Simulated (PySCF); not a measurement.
Gas-phase reaction: GaCl3 → GaCl + 2 Cl

Energies from PySCF (xtb for GFN2), thermal terms from the rigid-rotor harmonic-oscillator model, ideal gas at 1 bar. † marks an energy on the PBE0/def2-TZVP geometry and frequencies; other levels use their own. CCSD(T) freezes the core. 6-31G* has spherical d functions here. Open shells (unrestricted): Cl (multiplicity 2); the rest are closed-shell singlets. GFN2 has no spin-polarisation term. Spin-orbit splitting is ignored; it lowers the true energy and changes the entropy of Cl. B3LYP is the form with VWN-RPA correlation. Ga: all electrons, no relativistic terms. CCSD(T) isn't extrapolated to the basis-set limit.

GFN2-xTB gives ΔH°(298 K) = 633 kJ.

### Question
What do r2SCAN/def2-TZVP†, CCSD(T)/def2-SVP†, B3LYP/6-31G* give?

### Answer
r2SCAN/def2-TZVP†: 642 kJ; CCSD(T)/def2-SVP†: 592 kJ; B3LYP/6-31G*: 545 kJ. For scale, ΔH°(298 K) is 633 kJ at this level, 624 kJ at ωB97M-V/def2-TZVP†, and runs from 447 to 725 kJ over the 20 levels computed († marks an energy on the PBE0/def2-TZVP geometry).
